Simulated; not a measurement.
**Whose spectrum is this?**

Method: PBE, independent particles, without spin-orbit coupling, line width 0.1 eV (Gaussian); metals get a typed carrier damping. The response is along the first axis of the cell.

```json
{"E (eV)": "0.00", "Im ε": "0.00"}
{"E (eV)": "0.25", "Im ε": "0.00"}
{"E (eV)": "0.50", "Im ε": "0.00"}
{"E (eV)": "0.75", "Im ε": "0.00"}
{"E (eV)": "1.00", "Im ε": "0.00"}
{"E (eV)": "1.25", "Im ε": "0.00"}
{"E (eV)": "1.50", "Im ε": "0.00"}
{"E (eV)": "1.75", "Im ε": "0.00"}
{"E (eV)": "2.00", "Im ε": "0.00"}
{"E (eV)": "2.25", "Im ε": "0.00"}
{"E (eV)": "2.50", "Im ε": "1.12"}
{"E (eV)": "2.75", "Im ε": "2.92"}
{"E (eV)": "3.00", "Im ε": "3.10"}
{"E (eV)": "3.25", "Im ε": "4.05"}
{"E (eV)": "3.50", "Im ε": "6.15"}
{"E (eV)": "3.75", "Im ε": "11.14"}
{"E (eV)": "4.00", "Im ε": "9.85"}
{"E (eV)": "4.25", "Im ε": "10.53"}
{"E (eV)": "4.50", "Im ε": "7.43"}
{"E (eV)": "4.75", "Im ε": "8.79"}
{"E (eV)": "5.00", "Im ε": "9.42"}
{"E (eV)": "5.25", "Im ε": "8.49"}
{"E (eV)": "5.50", "Im ε": "5.53"}
{"E (eV)": "5.75", "Im ε": "3.73"}
{"E (eV)": "6.00", "Im ε": "3.86"}
{"E (eV)": "6.25", "Im ε": "4.10"}
{"E (eV)": "6.50", "Im ε": "5.04"}
{"E (eV)": "6.75", "Im ε": "6.00"}
{"E (eV)": "7.00", "Im ε": "7.70"}
{"E (eV)": "7.25", "Im ε": "6.46"}
{"E (eV)": "7.50", "Im ε": "5.36"}
{"E (eV)": "7.75", "Im ε": "5.47"}
{"E (eV)": "8.00", "Im ε": "4.58"}
{"E (eV)": "8.25", "Im ε": "3.57"}
{"E (eV)": "8.50", "Im ε": "2.09"}
{"E (eV)": "8.75", "Im ε": "2.15"}
{"E (eV)": "9.00", "Im ε": "2.91"}
{"E (eV)": "9.25", "Im ε": "3.32"}
{"E (eV)": "9.50", "Im ε": "2.06"}
{"E (eV)": "9.75", "Im ε": "1.65"}
{"E (eV)": "10.00", "Im ε": "1.59"}
{"E (eV)": "10.25", "Im ε": "1.48"}
{"E (eV)": "10.50", "Im ε": "1.32"}
{"E (eV)": "10.75", "Im ε": "1.30"}
{"E (eV)": "11.00", "Im ε": "1.22"}
{"E (eV)": "11.25", "Im ε": "1.12"}
```

**Question.** Which of these systems gave the spectrum?
A. TiO2 (I4_1/amd)
B. BaTiO3 (Pm-3m)
C. LaYO2F2 (P4mm)
D. ZnO (P6_3mc)

**Answer.** A. TiO2 (I4_1/amd): least direct gap 2.46 eV, ε∞ = 6.93 along the first axis, strongest peak along the first axis at 3.76 eV. The others: BaTiO3 (Pm-3m), least direct gap 1.91 eV, ε∞ = 6.83 along the first axis, strongest peak along the first axis at 4.25 eV; ZnO (P6_3mc), least direct gap 0.80 eV, ε∞ = 5.19 along the first axis, strongest peak along the first axis at 10.18 eV; LaYO2F2 (P4mm), least direct gap 4.77 eV, ε∞ = 3.78 along the first axis, strongest peak along the first axis at 9.29 eV.

Cells made by substitution are models, which may or may not match a known phase.

Measured cost of this study's runs, whether or not they are used above (PBE, cutoff 420 eV), on shared hosts:

| run | formula | atoms | k-mesh | dense mesh | hardware | wall time |
| --- | --- | --- | --- | --- | --- | --- |
| SCF and bands | TiO2 | 6 | 9×9×9 | – | 4 threads of Arm Neoverse V1 | 3.6 s |
| SCF and optical response | TiO2 | 6 | 9×9×9 | 8×8×8 | 4 threads of Arm Neoverse V1 | 30 s |
| SCF and bands | BaTiO3 | 5 | 6×6×6 | – | 4 threads of Intel Xeon Platinum 8488C (Sapphire Rapids) | 2 s |
| SCF and optical response | BaTiO3 | 5 | 6×6×6 | 6×6×6 | 4 threads of Intel Xeon Platinum 8488C (Sapphire Rapids) | 9.5 s |
| SCF and bands | ZnO | 4 | 8×8×5 | – | 4 threads of Arm Neoverse V2 | 2.5 s |
| SCF and optical response | ZnO | 4 | 8×8×5 | 12×12×6 | 4 threads of Arm Neoverse V2 | 42 s |
| cell relaxation | LaYO2F2 | 6 | 6×6×4 | – | 2 threads of AMD EPYC 9R45 (Zen 5) | 12 s |
| SCF and bands | LaYO2F2 | 6 | 6×6×4 | – | 2 threads of AMD EPYC 9R45 (Zen 5) | 2.5 s |
| SCF and optical response | LaYO2F2 | 6 | 6×6×4 | 6×6×6 | 2 threads of AMD EPYC 9R45 (Zen 5) | 29 s |

[Logs are printed without paths, hosts, clocks, repeated set-up lines and the standing remarks that a program may print on its own settings, such as how far it seeks lower states.]
